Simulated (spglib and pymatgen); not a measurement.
Space group Cmcm (No. 63); a = 3.9538 Å, b = 11.1659 Å, c = 7.2532 Å, α = 90.00°, β = 90.00°, γ = 90.00°

```json
[
 {"atom": "Pr", "site": "4c", "symmetry": "m2m", "x": "0.0000", "y": "0.5498", "z": "0.2500"},
 {"atom": "Si", "site": "4c", "symmetry": "m2m", "x": "0.0000", "y": "0.2713", "z": "0.2500"},
 {"atom": "Ru", "site": "8f", "symmetry": "m..", "x": "0.0000", "y": "0.1647", "z": "0.5593"},
 {"atom": "C", "site": "4a", "symmetry": "2/m..", "x": "0.0000", "y": "0.0000", "z": "0.0000"}
]
```

Do the factor-group analysis of the Γ-point phonons.

Point group mmm, 10 atoms in the primitive cell, 30 modes. Γ = 4Ag + 3B1g + B2g + 4B3g + 2Au + 6B1u + 6B2u + 4B3u. Acoustic: B1u + B2u + B3u. IR active: 5B1u + 5B2u + 3B3u. Raman active: 4Ag + 3B1g + B2g + 4B3g. Silent: 2Au. (Labels as in phonopy's character tables, standard setting.)

The structure is the DFT-relaxed one (GGA, GGA+U or r2SCAN) of Materials Project entry mp-1205551. Analysis: spglib and pymatgen, 0.01 Å.
